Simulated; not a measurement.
**Se on Ir(111): change of the work function**

Aim: the work function of Ir(111) at several coverages of Se (fcc site), and the dipole that each adsorbate carries.

Calculated with an electronic-structure code; plane-wave DFT, PBE, built-in PAW.

### Step 1. Starting point

The cell holds 4 atoms: 4 Ir. Cell: a = 2.715 Å, b = 2.715 Å, c = 24.651 Å, α = 90.0°, β = 90.0°, γ = 60.0°. Vacuum lies along c.

### Step 2. The clean slab

The bare slab comes first, as the zero from which every change is counted. The two lowest layers are held at bulk places and the upper ones relax. The dipole correction removes the false field that a one-sided slab makes across the periodic vacuum, so each face gets a flat vacuum level of its own.

File input.yaml:

```yaml
crystal:
  lattice:
    - [2.7152900398, 0.0, 0.0]
    - [1.3576450199, 2.3515101531, 0.0]
    - [0.0, 0.0, 24.6510751011]
  atoms:
    - { symbol: Ir, position: [0.0, 0.0, 0.3650956383] }
    - { symbol: Ir, position: [0.3333333333, 0.3333333333, 0.4550318794] }
    - { symbol: Ir, position: [0.6666666667, 0.6666666667, 0.5449681206] }
    - { symbol: Ir, position: [0.0, 0.0, 0.6349043617] }
kpoints:
  mp_grid: { grid: [12, 12, 1] }
hamiltonian:
  xc: pbe
scf:
  occupations: { method: fermi_dirac, width: 0.1 }
  convergence: { dr2_threshold: 1.0e-08 }
efield:
  axis: 3
  dipole_correction: true
  ramp_position: 0.97
  ramp_width: 0.06
relax:
  f_tol: 0.02
  max_steps: 60
  constraints: [{ sites: [0, 1] }]
output:
  write_potential: true
  write_density: true
  volumetric_format: npy
```

Run with:

```bash
> dft run input.yaml --threads 4 --pin off --max-ram 16384MiB --backend cpu --events-out ev --progress --plain --runs-dir out
```

Numbers of over 12 decimals in the logs are rounded to 6 here.

What it wrote:

```text
Engine: dft, aarch64-unknown-linux-gnu
Pseudopotentials: kind: paw
Pseudopotential: Ir, paw, valence charge 17, recommended cutoff 420 eV (normal), Ir.paw
Functional definition: PBE
  parameter kappa = 0.804
  parameter beta = 0.066725
  exchange = pbe_x(kappa = kappa, mu = beta*pi^2/3)
  correlation = pbe_c(beta = beta)
Crystal: 4 atoms, lattice volume = 157.398 Å³
Basis set: ecut = 420 eV, 3101 PW (Γ), exchange–correlation on 40×40×360 points (8 copies of the dense FFT grid, shifted against one another)
Bands: 41, of which v1, the nominal top of the filled ones, is band 34 counted from 1 (33 counted from 0)
Symmetry: 6 space group operations
k-points: 19 of 144 (time reversal used)
Non-local potential: Ir, projectors of the file, l = 0: 3, l = 1: 2, l = 2: 2, l = 3: 1
PAW form: soft (Blöchl's): semilocal exchange-correlation on the pseudo side does not see the compensation charge
PAW one-centre angular grid: Ir, 590 points (default); XC on 64 Gauss nodes
Initial density: superposition of atomic densities (neutral atoms: chi_scale 0, normalization atom), corrected by the library's trained network
Initial wavefunctions: pseudopotential atomic-orbital guess
Functional: x = pbe(κ = 0.804, μ = 0.219515), c = pbe(β = 0.066725)
SCF iter   1: F=—  HF=-47739.534662 eV  |F-HF|=—  |Δ(HF+E_count)|=         —  Δρ=6.19e-3  dr2=3.30e-1  ethr=1.77e-3  p=0.000 e·Å  D=9.34e-15 V/Å  ΔV_dip=-0.00 eV  dr2_dipole=3.62e-7  V_vac-E_F(+/−)=5.19/5.19 eV  ⟨swp⟩=7.8  Hψ=3557  notcnv=0  defer=2
efield: sawtooth ramp at fractional position 0.9700 (set: `efield.ramp_position`, or a place that a band, a saddle search or an elastic batch's reference lends), width 0.0600; the density the first Hamiltonian is built on has a dipole p = 0.000 e·Å; the dipole correction subtracts the counter field D = 9.34e-15 V/Å, which shifts the + side's vacuum level by -0.00 eV against the − side's; the planar-averaged density in the ramp window peaks in size at 1.1e-5 e/Å³
preconditioner: auto → LDOS  [metal: Δε(μ)=0.097 eV  Ē_g=6.266 eV  σ=0.100 eV  W_gap=0.23  n_scr=18 (ndim 8)  ℏωp=17.8 eV  f_vac=0.579  D(μ)=3.93/eV (n_scr^D=16)  β→1.0]
SCF iter   2: F=—  HF=-47739.532903 eV  |F-HF|=—  |Δ(HF+E_count)|=   1.76e-3  Δρ=2.42e-3  dr2=2.91e-2  ethr=4.85e-4  p=-0.000 e·Å  D=-4.09e-5 V/Å  ΔV_dip=0.00 eV  dr2_dipole=6.08e-7  V_vac-E_F(+/−)=5.47/5.47 eV  ⟨swp⟩=1.8  Hψ=981  notcnv=0  defer=3
SCF iter   3: F=—  HF=-47739.530415 eV  |F-HF|=—  |Δ(HF+E_count)|=   2.49e-3  Δρ=5.42e-4  dr2=4.60e-4  ethr=4.28e-5  p=-0.000 e·Å  D=-3.23e-6 V/Å  ΔV_dip=0.00 eV  dr2_dipole=1.63e-8  V_vac-E_F(+/−)=5.48/5.48 eV  ⟨swp⟩=1.8  Hψ=1050  notcnv=0  defer=3
SCF iter   4: F=—  HF=-47739.530408 eV  |F-HF|=—  |Δ(HF+E_count)|=   6.62e-6  Δρ=1.07e-4  dr2=1.71e-5  ethr=6.77e-7  p=-0.000 e·Å  D=-2.54e-6 V/Å  ΔV_dip=0.00 eV  dr2_dipole=5.97e-10  V_vac-E_F(+/−)=5.49/5.48 eV  ⟨swp⟩=2.5  Hψ=1492  notcnv=0  defer=3
SCF iter   5: F=—  HF=-47739.530409 eV  |F-HF|=—  |Δ(HF+E_count)|=   4.11e-8  Δρ=3.97e-5  dr2=2.38e-6  ethr=2.51e-8  p=-0.000 e·Å  D=-6.64e-7 V/Å  ΔV_dip=0.00 eV  dr2_dipole=1.81e-10  V_vac-E_F(+/−)=5.49/5.49 eV  ⟨swp⟩=3.4  Hψ=1824  notcnv=0  defer=3
SCF iter   6: F=—  HF=-47739.530404 eV  |F-HF|=—  |Δ(HF+E_count)|=   4.32e-6  Δρ=1.67e-5  dr2=6.18e-7  ethr=3.51e-9  p=-0.000 e·Å  D=-9.94e-7 V/Å  ΔV_dip=0.00 eV  dr2_dipole=8.41e-11  V_vac-E_F(+/−)=5.49/5.49 eV  ⟨swp⟩=2.4  Hψ=1311  notcnv=0  defer=3
SCF iter   7: F=—  HF=-47739.530405 eV  |F-HF|=—  |Δ(HF+E_count)|=   3.13e-7  Δρ=3.98e-6  dr2=5.26e-8  ethr=9.08e-10  p=-0.000 e·Å  D=-2.22e-7 V/Å  ΔV_dip=0.00 eV  dr2_dipole=2.79e-12  V_vac-E_F(+/−)=5.49/5.49 eV  ⟨swp⟩=2.8  Hψ=1526  notcnv=0  defer=3
SCF iter   8: F=-47739.530405 eV  HF=-47739.530405 eV  |F-HF|=7.63e-9  |Δ(HF+E_count)|=   1.76e-8  Δρ=1.09e-6  dr2=3.19e-9  ethr=1.47e-11  p=-0.000 e·Å  D=-3.88e-8 V/Å  ΔV_dip=0.00 eV  dr2_dipole=1.15e-14  V_vac-E_F(+/−)=5.49/5.49 eV  ⟨swp⟩=11.1  Hψ=6015  notcnv=0
SCF 1 converged in 8 iterations: F = -47739.530405 eV  dr2 = 3.19e-9
  greatest PAW one-centre occupation: 1.000 electrons in one spin orbital (limit 2), on the Ir atom at site 1 (counted from 0), in its partial waves of l = 0
relax step   1: F+E_penalty+E_count = -47739.53040454 eV  Δ(F+E_penalty+E_count) = +0.000e0 eV  max|allowed force component| = 1.352e-1 eV/Å  Δτ_max = 0.0000 Å  (8 SCF iters, accepted)
Initial density: handed on by an earlier stage of this run
Initial wavefunctions: those handed on with the density
iter 1 solved again at ethr=1.27e-4 eV; its pass at ethr=3.10e-3 eV (dr2=8.61e-2 eV) is discarded
SCF iter   1: F=—  HF=-47739.531032 eV  |F-HF|=—  |Δ(HF+E_count)|=         —  Δρ=2.46e-3  dr2=7.87e-2  ethr=1.27e-4  p=-0.000 e·Å  D=-3.38e-7 V/Å  ΔV_dip=0.00 eV  dr2_dipole=3.17e-2  V_vac-E_F(+/−)=5.48/5.48 eV  ⟨swp⟩=1.9  Hψ=2300  notcnv=0  defer=5
efield: sawtooth ramp at fractional position 0.9700 (set: `efield.ramp_position`, or a place that a band, a saddle search or an elastic batch's reference lends), width 0.0600; the density the first Hamiltonian is built on has a dipole p = -0.000 e·Å; the dipole correction subtracts the counter field D = -3.38e-7 V/Å, which shifts the + side's vacuum level by +0.00 eV against the − side's; the planar-averaged density in the ramp window peaks in size at 2.8e-6 e/Å³
preconditioner: auto → LDOS  [metal: Δε(μ)=0.080 eV  Ē_g=6.312 eV  σ=0.100 eV  W_gap=0.19  n_scr=18 (ndim 8)  ℏωp=17.8 eV  f_vac=0.582  D(μ)=3.84/eV (n_scr^D=16)  β→1.0]
SCF iter   2: F=—  HF=-47739.530295 eV  |F-HF|=—  |Δ(HF+E_count)|=   7.36e-4  Δρ=1.06e-3  dr2=4.86e-3  ethr=1.16e-4  p=0.002 e·Å  D=2.34e-3 V/Å  ΔV_dip=-0.06 eV  dr2_dipole=1.15e-3  V_vac-E_F(+/−)=5.44/5.50 eV  ⟨swp⟩=2.0  Hψ=965  notcnv=0  defer=5
SCF iter   3: F=—  HF=-47739.529492 eV  |F-HF|=—  |Δ(HF+E_count)|=   8.04e-4  Δρ=4.91e-4  dr2=1.58e-3  ethr=7.15e-6  p=0.000 e·Å  D=5.10e-4 V/Å  ΔV_dip=-0.01 eV  dr2_dipole=1.15e-5  V_vac-E_F(+/−)=5.48/5.49 eV  ⟨swp⟩=3.0  Hψ=1497  notcnv=0  defer=5
SCF iter   4: F=—  HF=-47739.529184 eV  |F-HF|=—  |Δ(HF+E_count)|=   3.08e-4  Δρ=7.79e-5  dr2=1.08e-5  ethr=2.32e-6  p=0.001 e·Å  D=9.35e-4 V/Å  ΔV_dip=-0.02 eV  dr2_dipole=1.05e-6  V_vac-E_F(+/−)=5.47/5.49 eV  ⟨swp⟩=2.2  Hψ=1153  notcnv=0  defer=5
SCF iter   5: F=—  HF=-47739.529177 eV  |F-HF|=—  |Δ(HF+E_count)|=   7.14e-6  Δρ=3.71e-5  dr2=3.99e-6  ethr=1.59e-8  p=0.001 e·Å  D=8.37e-4 V/Å  ΔV_dip=-0.02 eV  dr2_dipole=1.40e-8  V_vac-E_F(+/−)=5.47/5.50 eV  ⟨swp⟩=2.9  Hψ=1583  notcnv=0  defer=5
SCF iter   6: F=—  HF=-47739.529168 eV  |F-HF|=—  |Δ(HF+E_count)|=   8.34e-6  Δρ=9.86e-6  dr2=2.12e-7  ethr=5.87e-9  p=0.001 e·Å  D=7.52e-4 V/Å  ΔV_dip=-0.02 eV  dr2_dipole=6.16e-9  V_vac-E_F(+/−)=5.48/5.49 eV  ⟨swp⟩=2.2  Hψ=1200  notcnv=0  defer=5
SCF iter   7: F=—  HF=-47739.529168 eV  |F-HF|=—  |Δ(HF+E_count)|=   2.30e-7  Δρ=4.00e-6  dr2=3.19e-8  ethr=3.11e-10  p=0.001 e·Å  D=7.21e-4 V/Å  ΔV_dip=-0.02 eV  dr2_dipole=6.66e-9  V_vac-E_F(+/−)=5.48/5.49 eV  ⟨swp⟩=3.1  Hψ=1431  notcnv=0  defer=5
SCF iter   8: F=-47739.529169 eV  HF=-47739.529169 eV  |F-HF|=8.45e-9  |Δ(HF+E_count)|=   8.39e-8  Δρ=1.08e-6  dr2=2.71e-9  ethr=1.47e-11  p=0.001 e·Å  D=7.05e-4 V/Å  ΔV_dip=-0.02 eV  dr2_dipole=3.01e-10  V_vac-E_F(+/−)=5.48/5.49 eV  ⟨swp⟩=11.2  Hψ=5954  notcnv=0
SCF 2 converged in 8 iterations: F = -47739.529169 eV  dr2 = 2.71e-9
  greatest PAW one-centre occupation: 1.000 electrons in one spin orbital (limit 2), on the Ir atom at site 2 (counted from 0), in its partial waves of l = 0
relax step   2: F+E_penalty+E_count = -47739.52916854 eV  Δ(F+E_penalty+E_count) = +1.236e-3 eV  max|allowed force component| = 2.063e-1 eV/Å  Δτ_max = 0.0402 Å  (8 SCF iters, rejected (line search))
SCF iter   1: F=—  HF=-47739.532187 eV  |F-HF|=—  |Δ(HF+E_count)|=         —  Δρ=1.53e-3  dr2=2.86e-2  ethr=4.36e-4  p=0.001 e·Å  D=7.05e-4 V/Å  ΔV_dip=-0.02 eV  dr2_dipole=1.13e-2  V_vac-E_F(+/−)=5.48/5.50 eV  ⟨swp⟩=2.7  Hψ=1390  notcnv=0  defer=5
efield: sawtooth ramp at fractional position 0.9700 (set: `efield.ramp_position`, or a place that a band, a saddle search or an elastic batch's reference lends), width 0.0600; the density the first Hamiltonian is built on has a dipole p = 0.001 e·Å; the dipole correction subtracts the counter field D = 7.05e-4 V/Å, which shifts the + side's vacuum level by -0.02 eV against the − side's; the planar-averaged density in the ramp window peaks in size at 2.3e-6 e/Å³
preconditioner: auto → LDOS  [metal: Δε(μ)=0.082 eV  Ē_g=6.284 eV  σ=0.100 eV  W_gap=0.20  n_scr=18 (ndim 8)  ℏωp=17.8 eV  f_vac=0.581  D(μ)=3.88/eV (n_scr^D=16)  β→1.0]
SCF iter   2: F=—  HF=-47739.531721 eV  |F-HF|=—  |Δ(HF+E_count)|=   4.67e-4  Δρ=6.52e-4  dr2=1.43e-3  ethr=4.20e-5  p=-0.000 e·Å  D=-4.32e-4 V/Å  ΔV_dip=0.01 eV  dr2_dipole=2.25e-4  V_vac-E_F(+/−)=5.50/5.49 eV  ⟨swp⟩=2.1  Hψ=1154  notcnv=0  defer=5
SCF iter   3: F=—  HF=-47739.531476 eV  |F-HF|=—  |Δ(HF+E_count)|=   2.44e-4  Δρ=3.15e-4  dr2=6.21e-4  ethr=2.10e-6  p=0.000 e·Å  D=4.60e-4 V/Å  ΔV_dip=-0.01 eV  dr2_dipole=3.40e-6  V_vac-E_F(+/−)=5.48/5.49 eV  ⟨swp⟩=2.9  Hψ=1511  notcnv=0  defer=5
SCF iter   4: F=—  HF=-47739.531352 eV  |F-HF|=—  |Δ(HF+E_count)|=   1.24e-4  Δρ=4.39e-5  dr2=3.31e-6  ethr=9.13e-7  p=0.000 e·Å  D=1.92e-4 V/Å  ΔV_dip=-0.00 eV  dr2_dipole=7.79e-8  V_vac-E_F(+/−)=5.49/5.49 eV  ⟨swp⟩=2.1  Hψ=1153  notcnv=0  defer=5
SCF iter   5: F=—  HF=-47739.531341 eV  |F-HF|=—  |Δ(HF+E_count)|=   1.07e-5  Δρ=2.02e-5  dr2=1.03e-6  ethr=4.87e-9  p=0.000 e·Å  D=2.40e-4 V/Å  ΔV_dip=-0.01 eV  dr2_dipole=6.27e-9  V_vac-E_F(+/−)=5.49/5.49 eV  ⟨swp⟩=3.1  Hψ=1636  notcnv=0  defer=5
SCF iter   6: F=—  HF=-47739.531341 eV  |F-HF|=—  |Δ(HF+E_count)|=   3.79e-7  Δρ=8.03e-6  dr2=1.31e-7  ethr=1.52e-9  p=0.000 e·Å  D=2.78e-4 V/Å  ΔV_dip=-0.01 eV  dr2_dipole=2.79e-9  V_vac-E_F(+/−)=5.49/5.49 eV  ⟨swp⟩=2.2  Hψ=1171  notcnv=0  defer=5
SCF iter   7: F=—  HF=-47739.531342 eV  |F-HF|=—  |Δ(HF+E_count)|=   1.54e-7  Δρ=2.33e-6  dr2=1.11e-8  ethr=1.93e-10  p=0.000 e·Å  D=2.91e-4 V/Å  ΔV_dip=-0.01 eV  dr2_dipole=3.45e-9  V_vac-E_F(+/−)=5.49/5.49 eV  ⟨swp⟩=2.3  Hψ=1199  notcnv=0  defer=5
SCF iter   8: F=-47739.531342 eV  HF=-47739.531342 eV  |F-HF|=4.76e-9  |Δ(HF+E_count)|=   3.00e-8  Δρ=5.88e-7  dr2=7.07e-10  ethr=1.47e-11  p=0.000 e·Å  D=2.99e-4 V/Å  ΔV_dip=-0.01 eV  dr2_dipole=3.66e-11  V_vac-E_F(+/−)=5.49/5.49 eV  ⟨swp⟩=10.5  Hψ=5643  notcnv=0
SCF 3 converged in 8 iterations: F = -47739.531342 eV  dr2 = 7.07e-10
relax step   3: F+E_penalty+E_count = -47739.53134163 eV  Δ(F+E_penalty+E_count) = -9.371e-4 eV  max|allowed force component| = 2.789e-3 eV/Å  Δτ_max = 0.0158 Å  (8 SCF iters, accepted)
NSCF: frozen V_eff on 19 k-points
the band table was solved once a step of the walk had ended and its energy, with any forces and stress, was formed, with the checks that follow a solve (3881 applications of the Hamiltonian). They found nothing against the state; the energy, forces and stress were not computed again (output.eigenvalues in the input reference)
WARN: The output density's exchange-correlation potential varies sharply where the density is thin. Do not read a vacuum level from v_tot or v_xc, or from such a field of the output density. On a cell that repeats whose density bears no net charge and no dipole along the vacuum's axis use v_es (v_loc + v_h of the components); under efield.dipole_correction with no amplitude use v_es + v_field, which holds any externa [...]
SCF converged after 8 iterations
Free energy (F): -47739.531342 eV
Harris-Foulkes:  -47739.531342 eV  (|F-HF|=4.76e-9)
Internal energy: -47739.398849 eV  (E = F + TS)
E sigma→0 (E₀):  -47739.465095 eV
Entropy (-TS):   -0.132493 eV (-33.123 meV/atom)
Fermi energy:    5.735751 eV
Dipole field:    D = 0.000308 V/Å  (p = 0.000268 e·Å, saw-weighted, corrected)
Work function:   Φ+ = 5.4864 eV   Φ− = 5.4940 eV
Levels:          The Fermi level and band energies are counted from a zero that moves with the ramp; work functions are not
--- Per-component energies (eV) ---
  E_band       = -1671.576538
  E_kinetic    = 2486.113090
  E_local      = -117421.112916  (includes V_loc(G=0)·N_el)
  E_nonlocal   = 291.629511
  E_hartree    = 57547.560114
  E_xc         = -1068.589999
  E_vxc        = -1195.849487  (∫ρ·V_xc dr)
  E_paw        = -36893.549534  (= ΣΔE_a)
  E_vpaw       = -927.471881  (= ΣTr[D̂ρ^β])
  E_aug_tail   = 0.000219  (compensation charges beyond the density's cutoff)
  E_efield     = 0.000000  (sawtooth field / dipole correction)
  E_vefield    = 0.000096  (∫n·V_field dr)
  E_ewald      = 47318.550667
  E_smearing   = -0.132493  (= −TS)
  E_closure    = -0.000000  (closes the sum)
  Σ components = -47739.531342   (vs F -47739.531342, Δ=0.00e0)
--- Forces (eV/Å), atoms counted from 1 ---
  atom   1  Ir     0.00000000    -0.00000000     0.12831674
  atom   2  Ir    -0.00000000    -0.00000000    -0.13090793
  atom   3  Ir     0.00000000     0.00000000    -0.00020093
  atom   4  Ir    -0.00000000     0.00000000     0.00278891
  max |Σ_I F_I| component: 3.21e-6 eV/Å
--- Band table (eV; the first three rows and the last of 19) ---
  k-point 0: bands = [... 30 lower, 2.8245, 4.5654, 4.5654, 4.9154, 4.9154, 5.0203, 5.8533, 5.8533, ... 3 higher]
  k-point 1: bands = [... 30 lower, 3.0292, 4.3234, 4.3914, 4.3950, 4.8764, 4.9658, 5.3069, 5.8533, ... 3 higher]
  k-point 2: bands = [... 30 lower, 3.6025, 3.6292, 3.8672, 4.2957, 4.5009, 4.9807, 5.8191, 5.8473, ... 3 higher]
  k-point 18: bands = [... 30 lower, 4.4076, 4.4245, 5.5716, 6.0441, 6.1830, 6.1849, 11.3203, 11.4245, ... 3 higher]
--- Relaxed structure (3 steps of the walk, 2 accepted, 0 SCFs on fresh bases) ---
  F+E_penalty+E_count = -47739.53134163 eV   max|allowed force component| = 2.789e-3 eV/Å
  atoms:
    - { symbol: Ir, position: [0.0, 0.0, 0.365096] }
    - { symbol: Ir, position: [0.333333, 0.333333, 0.4550318794] }
    - { symbol: Ir, position: [0.666667, 0.666667, 0.544863] }
    - { symbol: Ir, position: [-7.456012734791833e-19, 0, 0.634264] }
```

It took 11 s on 4 threads of Arm Neoverse V1, shared host; peak memory 0.54 GiB; 38 s of CPU time.

Relaxation path:

| step | energy less that of the first step (eV) | largest force component (eV/Å) |
| --- | --- | --- |
| 1 | 0.0000 | 0.1352 |
| 2 | 0.0012 | 0.2063 |
| 3 | -0.0009 | 0.0028 |

Relaxation step 2 was tried and not accepted.

The run keeps the 6 symmetry operations that it works with, so distortions that break them were not tested.

The atoms that moved most (Å):

| atom | dx | dy | dz | length |
| --- | --- | --- | --- | --- |
| Ir4 | 0.000 | 0.000 | -0.016 | 0.016 |

Final coordinates:

```cif
data_structure
_symmetry_space_group_name_H-M 'P 1'
_symmetry_Int_Tables_number 1
_cell_length_a 2.7153
_cell_length_b 2.7153
_cell_length_c 24.6511
_cell_angle_alpha 90.000
_cell_angle_beta 90.000
_cell_angle_gamma 60.000
_cell_volume 157.40
loop_
_atom_site_label
_atom_site_type_symbol
_atom_site_fract_x
_atom_site_fract_y
_atom_site_fract_z
_atom_site_occupancy
Ir1 Ir 0.00000 0.00000 0.36510 1
Ir2 Ir 0.33333 0.33333 0.45503 1
Ir3 Ir 0.66667 0.66667 0.54486 1
Ir4 Ir 0.00000 0.00000 0.63426 1
```

This step gave:

* energy at zero smearing: -47739.4651 eV
* work function, upper face: 5.486 eV
* dipole along the normal: 2.68e-4 e·Å

Running mean over 2.217 Å of the planar mean; the ramp of the sawtooth is left out. The electron's electrostatic potential energy less the Fermi level by z:

z (Å), electron's electrostatic potential energy less the Fermi level (eV) and a bar from the least value:
```
      3.5        5.5 ##############################
      4.0        5.5 ##############################
      4.5        5.5 ##############################
      5.0        5.5 ##############################
      5.5        5.5 ##############################
      6.0        5.4 ##############################
      6.5        5.2 ##############################
      7.0        4.3 ############################
      7.5        0.8 #######################
      8.0       -5.5 #############
      8.5      -10.8 ####
      9.0      -12.7 #
      9.5      -13.1 #
     10.0      -13.3 
     10.5      -13.4 
     11.0      -13.5 
     11.5      -13.6 
     12.0      -13.6 
     12.5      -13.6 
     13.0      -13.6 
     13.5      -13.6 
     14.0      -13.6 
     14.5      -13.5 
     15.0      -13.3 
     15.5      -12.9 #
     16.0      -11.7 ###
     16.5       -7.2 ##########
     17.0       -0.8 ####################
     17.5        3.7 ###########################
     18.0        5.0 #############################
     18.5        5.4 ##############################
     19.0        5.5 ##############################
     19.5        5.5 ##############################
     20.0        5.5 ##############################
     20.5        5.5 ##############################
     21.0        5.5 ##############################
     21.5        5.5 ##############################
```

The relaxation took 3 steps and lowered the energy by 9.4e-4 eV; the largest force on the free atoms ends at 0.0028 eV/Å.

The work function of the upper face is 5.49 eV.

(Part 1 of 4 ends here.)

[Logs are printed without paths, hosts, clocks, repeated set-up lines and the standing remarks that a program may print on its own settings, such as how far it seeks lower states.]

[Hosts, paths, dates, database ids (printed as entryN), source tags and the programs' standing remarks are cut or masked in the printed files.]

[Maps of the electrostatic potential energy from the program leave out the sawtooth potential of an applied field or a dipole correction, so their vacuum need not be flat; planar profiles and work functions include it.]
